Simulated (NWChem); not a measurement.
A series in which one site is exchanged, each optimised at PBE0/def2-SVP with NWChem, gas phase unless a solvent is named. This build's default masses of Se (78.918 u) and Br (79.917 u) are each other's, which moves their modes by up to 0.6 %. Some are not confirmed as minima by frequencies. def2 effective core potentials on I; no spin-orbit coupling.

A: [O+]#[C-]->[Cu][Br] (CBrCuO; site = Br)
B: [O+]#[C-]->[CuH] (CHCuO; site = H)
C: [O+]#[C-]->[Cu][I] (CCuIO; site = I)
D: [O+]#[C-]->[Cu][F] (CCuFO; site = F)

```
quantity                                                 A     B     C  D
----------------------------------------------------  ----  ----  ----  -
dipole (D), PBE0/def2-SVP                             4.91  3.47  4.92  ?
orbital gap (eV), PBE0/def2-SVP                       4.65  4.55  4.21  ?
vertical ionisation energy, ΔSCF, PBE0/def2-SVP (eV)  9.58  9.06  8.97  ?
static polarisability, PBE0/def2-SVPD (bohr³)         62.0  42.3  78.8  ?
lowest singlet excitation, PBE0/def2-SVPD, TDA (eV)   3.57  3.12  3.14  ?
```

### Question
What belongs in the gaps?

### Answer

- dipole (D), PBE0/def2-SVP, D: 4.47
- orbital gap (eV), PBE0/def2-SVP, D: 5.73
- vertical ionisation energy, ΔSCF, PBE0/def2-SVP (eV), D: 10.42
- static polarisability, PBE0/def2-SVPD (bohr³), D: 34.6
- lowest singlet excitation, PBE0/def2-SVPD, TDA (eV), D: 4.10
